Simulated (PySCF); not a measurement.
Computed IR spectrum (relative IR intensity) of a molecule CH6O3Si2. The structure is a stationary point at B3LYP-D3(BJ)/def2-SVP. Other conformers were not sampled. Method: PySCF with B3LYP-D3(BJ)/def2-SVP. Frequencies are harmonic and unscaled.

Lines under 2 % of the strongest are left out, and lines within 2 cm⁻¹ are merged.

ν (cm⁻¹): 218 (m), 242 (w), 343 (m), 387 (w), 465 (w), 581 (w), 604 (w), 660 (m), 727 (s), 784 (m), 809 (m), 861 (m), 885 (m), 913 (w), 927 (m), 951 (s), 1046 (vs), 1383 (w), 1752 (s), 2198 (m), 2220 (m), 2237 (s), 2846 (s), 3642 (vs), 3849 (m) (against the strongest line: vs over 80 %, s over 45 %, m over 15 %, w over 4 %, vw less)

Question: Identify the compound among the candidates.
(A) O=C[SiH2][SiH](O)O
(B) O[SiH2][SiH]1OCO1
(C) O=CO[SiH2][SiH2]O
(D) O[Si@@H]1C[Si@H](O)O1

Answer: A, O=C[SiH2][SiH](O)O
